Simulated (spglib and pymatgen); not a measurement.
```cif
data_GaMg
_chemical_formula_sum 'Mg1 Ga1'
_space_group_name_H-M_alt 'Pm-3m'
_space_group_IT_number 221
_space_group_name_Hall '-P 4 2 3'
_cell_length_a 3.32946
_cell_length_b 3.32946
_cell_length_c 3.32946
_cell_angle_alpha 90.000
_cell_angle_beta 90.000
_cell_angle_gamma 90.000
loop_
_atom_site_label
_atom_site_type_symbol
_atom_site_symmetry_multiplicity
_atom_site_Wyckoff_symbol
_atom_site_fract_x
_atom_site_fract_y
_atom_site_fract_z
_atom_site_occupancy
Mg1 Mg 1 b 0.50000 0.50000 0.50000 1
Ga1 Ga 1 a 0.00000 0.00000 0.00000 1
```

Task: How many optical modes are there at Γ, of which symmetry, and which show in IR and Raman spectra?

Result: Point group m-3m, 2 atoms in the primitive cell, 6 modes. Γ = 2T1u. Acoustic: T1u. IR active: T1u. Raman active: none. Silent: none. (Labels as in phonopy's character tables, standard setting.)

Coordinates from mp-1094849 of the Materials Project (computed, not measured). By spglib and pymatgen, symprec 0.01 Å.
